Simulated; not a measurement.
# OH on Ta(110): change of the work function, part 3 of 3

How does OH on the top site change the work function of Ta(110) as the layer fills?

Plane-wave DFT, PBE, built-in PAW (the session's first sound run).

So far, work function, upper face (eV): step 2 (the clean slab) 4.76; step 4 (adsorbate added, k-mesh 6×6×1, coverage 0.5 ML) 2.10; step 5 (the covered slab, k-mesh 11×11×1, coverage 1 ML) 1.61; step 7 (the slab at 0.25 ML, atoms frozen) 3.14; step 8 (the substrate of the 0.25 ML cell alone) 4.50.

## 10. Density difference at 0.25 ML (continued)

The electrons moved below z oscillates, so the rows of the table below give means over windows of 1 Å about each position, cut where the curve ends. Its maxima inside the range that stand out by 2 % of the span (Å: e/Å²): 14.9: 4.9e-4, 16.5: 0.00187, 18.7: 0.00158. Its minima: 13.8: -1.5e-4, 15.6: -3.3e-4, 17.4: -0.00550.

Planar mean, whole system less its parts. Table of electrons moved below z by z; means over each step:

```
z (Å)  electrons moved below z (e/Å²)
    4                         -1.3e-7
    5                         -9.5e-7
    6                         -5.7e-6
    7                         -2.3e-5
    8                         -2.3e-5
    9                          2.3e-5
   10                          2.3e-5
   11                          1.6e-6
   12                         -3.5e-5
   13                         -3.7e-5
   14                         -2.0e-5
   15                          2.7e-4
   16                          4.4e-4
   17                        -0.00230
   18                        -0.00214
   19                         0.00119
   20                          1.7e-4
   21                          5.8e-6
   22                         -3.6e-7
```

## 11. A changed input

This step: plane-wave DFT, PBE, built-in PAW.

System of this step: OH/Ta(110). The cell holds 6 atoms: 4 Ta, 1 O and 1 H. Cell: a = 2.867 Å, b = 2.867 Å, c = 28.275 Å, α = 90.0°, β = 90.0°, γ = 70.5°. Vacuum lies along c.

An input spoilt on purpose, to show how the run answers: it repeats the earlier run at 1 ML with efield.amplitude to 0 and efield.dipole_correction from true to false, and scf.max_iter set to 60.

Input file input.yaml:

```yaml
crystal:
  lattice:
    - [2.3405234457, -1.655, 0.0]
    - [2.3405234457, 1.655, 0.0]
    - [0.0, 0.0, 28.2749235356]
  atoms:
    - { symbol: Ta, position: [0.0, 0.0, 0.3183032481] }
    - { symbol: Ta, position: [0.5, 0.5, 0.4010806053] }
    - { symbol: Ta, position: [0.0, 0.0, 0.4840286351] }
    - { symbol: Ta, position: [0.5, 0.5, 0.5635708799] }
    - { symbol: O, position: [0.5, 0.5, 0.6470370649] }
    - { symbol: H, position: [0.5, 0.5, 0.6816967519] }
kpoints:
  mp_grid: { grid: [11, 11, 1] }
hamiltonian:
  xc: pbe
scf:
  occupations: { method: fermi_dirac, width: 0.1 }
  convergence: { dr2_threshold: 1.0e-08 }
  max_iter: 60
efield:
  axis: 3
  dipole_correction: false
  ramp_position: 0.97
  ramp_width: 0.06
  amplitude: 0
relax:
  f_tol: 0.02
  max_steps: 60
  constraints: [{ sites: [0, 1] }]
output:
  bader: true
  write_potential: true
  write_density: true
  volumetric_format: npy
```

Run with:

```
dft run input.yaml --threads 4 --pin off --max-ram 6144MiB --backend cpu --events-out ev --progress --plain --runs-dir out
```

Wall time 0.02 s (4 threads of Arm Neoverse V2, shared host); peak memory 0.031 GiB.

The run ended with an error.

The program's message: “Error: invalid value for `efield.amplitude`: is zero with dipole_correction: false — the section would apply nothing; set a non-zero amplitude, enable dipole_correction, or remove the block”

The fault put into the input: a field block that applies nothing.

## 12. A changed input

This step: plane-wave DFT, PBE, built-in PAW, but for the change named below.

System of this step: Ta(110). The cell holds 4 atoms: 4 Ta. Its edges and angles: a = 2.867 Å, b = 2.867 Å, c = 25.022 Å, α = 90.0°, β = 90.0°, γ = 70.5°. Vacuum lies along c.

Another changed input: it repeats the earlier run at 0 ML with scf.occupations.method from fermi_dirac to gaussian, scf.occupations.width from 0.1 to 0.05, kpoints.mp_grid.shift to [0.5, 0.5, 0.0] and hamiltonian.hubbard to sites: [species: Ta, l: d, u_eff: 3.0], double_counting: fll.

Input file input.yaml:

```yaml
crystal:
  lattice:
    - [2.3405234457, -1.655, 0.0]
    - [2.3405234457, 1.655, 0.0]
    - [0.0, 0.0, 25.0215703372]
  atoms:
    - { symbol: Ta, position: [0.0, 0.0, 0.3596896549] }
    - { symbol: Ta, position: [0.5, 0.5, 0.453229885] }
    - { symbol: Ta, position: [0.0, 0.0, 0.546770115] }
    - { symbol: Ta, position: [0.5, 0.5, 0.6403103451] }
kpoints:
  mp_grid: { grid: [11, 11, 1], shift: [0.5, 0.5, 0.0] }
hamiltonian:
  xc: pbe
  hubbard: { sites: [{ species: Ta, l: d, u_eff: 3.0 }], double_counting: fll }
scf:
  occupations: { method: gaussian, width: 0.05 }
  convergence: { dr2_threshold: 1.0e-08 }
efield:
  axis: 3
  dipole_correction: true
  ramp_position: 0.97
  ramp_width: 0.06
relax:
  f_tol: 0.02
  max_steps: 60
  constraints: [{ sites: [0, 1] }]
output:
  write_potential: true
  write_density: true
  volumetric_format: npy
```

It took 20 s on 4 threads; peak memory 0.63 GiB.

Relaxation path:

```
step  energy less that of the first step (eV)  largest force component (eV/Å)
   1                                   0.0000                          0.3123
   2                                   0.0146                          0.5636
   3                                  -0.0124                          0.0363
   4                                  -0.0124                          0.0158
```

Relaxation step 2 was tried and not accepted.

The run keeps the 4 symmetry operations that it works with, so distortions that break them were not tested.

The atoms that moved most (Å):

```
atom     dx     dy      dz  length
 Ta4  0.000  0.000  -0.063   0.063
 Ta3  0.000  0.000   0.007   0.007
```

Final coordinates:

```xyz
4
Lattice="2.3405 -1.6550 0.0000 2.3405 1.6550 0.0000 0.0000 0.0000 25.0216" Properties=species:S:1:pos:R:3
Ta    0.0000    0.0000    9.0000
Ta    2.3405    0.0000   11.3405
Ta    0.0000    0.0000   13.6877
Ta    2.3405    0.0000   15.9586
```

This step gave:

* energy at zero smearing: -39712.3422 eV
* work function, upper face: 4.664 eV
* work function, lower face: 4.722 eV
* dipole along the normal: 0.002475 e·Å
* step between the vacuum levels: -0.05780 eV

```
                      quantity  this run  earlier run  difference
work function, upper face (eV)     4.664        4.763      -0.100
work function, lower face (eV)     4.722        4.819      -0.097
 dipole along the normal (e·Å)  0.002475     0.002365      1.1e-4
```

What moves beyond 0.01 in its unit (for the dipole 0.5 % and 5e-5 e·Å): work function, upper face (-0.0995 eV), work function, lower face (-0.097 eV) and dipole along the normal (+0.00011 e·Å).

## 13. What came out

| Quantity | Value |
| --- | --- |
| work function of the clean face | 4.76 eV |
| work function at 0.25 ML | 3.14 eV |
| work function at 0.5 ML | 2.10 eV |
| work function at 1 ML | 1.61 eV |
| dipole per adsorbate at 0.25 ML, positive end outwards | 1.32 D |
| step of the potential from the moved charge at 0.25 ML, upper less lower side, atoms held | 0.445 eV |

In words: OH lowers the work function of Ta(110) at the lowest coverage, by 1.63 eV: the adsorbate layer has its positive end outwards. The dipole per adsorbate falls from 1.32 to 0.64 D as the layer fills. Neighbouring dipoles depolarise each other, and heights and bonding change with coverage too. The slab has 4 layers, at the tabulated experimental lattice constant, one starting site was run, and quantum-size effects of a slab this thin can reach one or two tenths of an eV. The main runs have no spin polarisation; a magnetic state could lie lower and would change these results.

[Logs are printed without paths, hosts, clocks, repeated set-up lines and the standing remarks that a program may print on its own settings, such as how far it seeks lower states.]

[Hosts, paths, dates, database ids (printed as entryN), source tags and the programs' standing remarks are cut or masked in the printed files.]

[Maps of the electrostatic potential energy from the program leave out the sawtooth potential of an applied field or a dipole correction, so their vacuum need not be flat; planar profiles and work functions include it.]
